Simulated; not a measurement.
Excitons in LiPS3 (C2/m).

```xyz
10
Lattice="5.5578 -3.5035 0.0000 5.5578 3.5035 0.0000 -3.7958 0.0000 5.3074" Properties=species:S:1:pos:R:3 pbc="T T T"
Li    5.5578   -1.8156    0.0000
Li    5.5578    1.8156    0.0000
P    -0.4875    0.0000    3.0678
P     7.8073    0.0000    2.2397
S     3.6599    1.9337    2.6537
S     3.6599   -1.9337    2.6537
S     0.9812    0.0000    1.6915
S     6.3386    0.0000    3.6159
S     0.0167    0.0000    4.9933
S     7.3031    0.0000    0.3141
```

Geometry: measured cell, ions relaxed with PBE. The runs that relaxed it are not among those shown.

A Bethe-Salpeter run (PBE orbitals; 6×6×8 mesh, bands v3 to c2, scissors 1.393 eV, screening to 110 eV, broadening 0.1 eV) has a direct gap of 3.51 eV among its transition levels and RPA ε∞ of 4.33, 4.85 and 5.92.

Q: How strongly is the lowest exciton bound, is it bright, and where is the triplet?

The lowest singlet lies at 2.954 eV, 0.557 eV below the direct gap of 3.511 eV and is bright. Averaged over the axes and within the window, the tallest peak of ε₂ lies at 4.5 eV without the electron-hole interaction and at 4.0 eV with it (not always the same feature), and its height goes from 2.4 to 2.4; the share of the area under ε₂ that lies below the direct gap goes from 5 % (broadening alone) to 26 %. One cell of this mesh carries a screened Coulomb term of about 0.21 eV (Madelung constant of a cube times e² over ε∞ and the supercell's size, a rough estimate for this lattice), and the binding is 2.6 times that, so the term does not set it; only a second mesh can show it settled.

Limits: static screening, a rigid shift from a G0W0 run not at the basis limit.

Measured cost: 3.2 min on 1 × NVIDIA H100 80GB HBM3 (shared by up to 6 runs) with 2 threads of AMD EPYC 7R13 (Zen 3), shared host (G0W0 and BSE, PBE, LiPS3, 10 atoms, k-mesh 6×6×8, cutoff 420 eV, 141 empty bands, screening cutoff 110 eV, plasmon pole).

[Paths, hosts, dates, memory and timing lines, banners, echoed tables and standing remarks are left out of the program output.]

[Logs are printed without paths, hosts, clocks, repeated set-up lines and the standing remarks that a program may print on its own settings, such as how far it seeks lower states.]

[Runs of the session that timed out or met a known fault of the program may be left out.]

[Cells called generated may have been cut or substituted from an entry of the Crystallography Open Database or the Materials Project.]

[Hosts, paths, dates, database ids (printed as entryN), source tags and the programs' standing remarks are cut or masked in the printed files.]
